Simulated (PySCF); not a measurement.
Gas-phase reaction: Ge(OH)4 + N2O ⇌ GeO + 2 H2O + 2 NO

Computed with PySCF and rigid-rotor harmonic-oscillator thermochemistry at 1 bar. † marks an energy on the PBE0/def2-TZVP geometry and frequencies; other levels use their own. MP2 and CCSD(T) freeze the core. 6-31G* has spherical d functions here. Open shells (unrestricted): NO (multiplicity 2, electronic degeneracy 4); the rest are closed-shell singlets. Spin-orbit splitting is ignored; it lowers the true energy and changes the entropy of NO. Ge: all electrons, no relativistic terms. Ge(OH)4: computed as isolated molecules; such fragments, hydroxides, amides, oligomers or adducts are transient or little studied in the gas. MP2 isn't extrapolated to the basis-set limit; its ΔH°(298 K) is 624.6 kJ in def2-SVP and 666.1 kJ in def2-TZVPP. CCSD(T) isn't extrapolated to the basis-set limit; its ΔH°(298 K) is 546.7 kJ in def2-SVP and 600.6 kJ in def2-TZVPP. The harmonic model lacks anharmonicity and excited electronic states, which grow with temperature; levels with a mode under 35 cm⁻¹ are left out. Internal rotation in Ge(OH)4 is treated as a harmonic vibration of one conformer, which makes the entropy rough. Warning, large T1 diagnostic: GeO (CCSD(T)/def2-SVP†, CCSD(T)/def2-TZVPP†).

ΔH° and ΔS° at 298 K: CCSD(T)/def2-SVP† 547 kJ, 451 J/K; CCSD(T)/def2-TZVPP† 601 kJ, 451 J/K; HF/6-31G* 445 kJ, 458 J/K; MP2/def2-SVP† 625 kJ, 451 J/K; PBE/def2-SVP 621 kJ, 449 J/K; PBE0/def2-QZVP† 614 kJ, 451 J/K.

Question: With the heat capacities included, give log10 K (1 bar) at 600, 1000, 1200, 1600, 1800 K from CCSD(T)/def2-SVP†, CCSD(T)/def2-TZVPP†, HF/6-31G*, MP2/def2-SVP†, PBE/def2-SVP, PBE0/def2-QZVP†.

Answer: 
| T (K) | CCSD(T)/def2-SVP† | CCSD(T)/def2-TZVPP† | HF/6-31G* | MP2/def2-SVP† | PBE/def2-SVP | PBE0/def2-QZVP† |
|---|---|---|---|---|---|---|
| 600 | -24.2 | -28.9 | -15.0 | -31.0 | -30.8 | -30.0 |
| 1000 | -5.6 | -8.4 | 0.1 | -9.7 | -9.7 | -9.1 |
| 1200 | -1.0 | -3.4 | 3.8 | -4.4 | -4.5 | -4.0 |
| 1600 | 4.5 | 2.7 | 8.2 | 1.9 | 1.8 | 2.3 |
| 1800 | 6.3 | 4.7 | 9.7 | 4.0 | 3.9 | 4.4 |
